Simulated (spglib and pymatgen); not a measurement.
Ti₃V₂Cr(PO₄)₆: trigonal, a = 8.5621 Å, b = 8.5621 Å, c = 20.5380 Å, α = 90.00°, β = 90.00°, γ = 120.00°.

Compute d for (111) and (-2 2 1) and their interplanar angle.

d(111) = 4.191 Å, d(-2 2 1) = 3.649 Å, angle between normals 87.9°; both lie in the zone [-1 -3 4].

Compute d for (3 2 -2) and (3 -1 0) and their interplanar angle.

d(3 2 -2) = 1.678 Å, d(3 -1 0) = 2.803 Å, angle between normals 43.4°; both lie in the zone [-2 -6 -9].

Compute d for (1 2 -2) and (1 -1 1) and their interplanar angle.

d(1 2 -2) = 2.704 Å, d(1 -1 1) = 6.974 Å, angle between normals 105.1°; both lie in the zone [0 -1 -1].

Structure: Materials Project mp-1101282, relaxed with DFT. Worked out with spglib and pymatgen to 0.01 Å.
